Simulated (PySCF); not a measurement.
Gas-phase reaction: AlF₂ + HF = AlF₃ + H

Method: PySCF energies plus ideal-gas RRHO corrections (1 bar). The comparison is the NASA 1993 polynomial table, which mixes measured and estimated data. After a fit of one offset per element over all species, the range-separated, M06-2X, PBE0/def2-QZVP and CCSD(T)/def2-TZVPP enthalpies, where run, lie to one side of the table for AlF₂ (+60 kJ/mol): a fault of the table's entry, another state or a shared error of the levels is possible; this was not checked at source. † marks an energy on the PBE0/def2-TZVP geometry and frequencies. Open shells (unrestricted): AlF₂ (multiplicity 2), H (multiplicity 2); the rest are closed-shell singlets. For this reaction the table lies outside the span of B3LYP, CCSD(T), M06-2X, MP2, PBE0, r2SCAN, ωB97M-V, ωB97X-V in their largest bases here; which side is off was not settled. The table's entry may be an old estimate for AlF₂, AlF₃ (not checked at source).

LDA/def2-TZVP† gives ΔH°(298 K) = -65.8 kJ.

Question: What does PBE/def2-TZVP† give, and where does the table lie?

Answer: PBE/def2-TZVP†: -69.8 kJ. Table: -24.2 kJ.
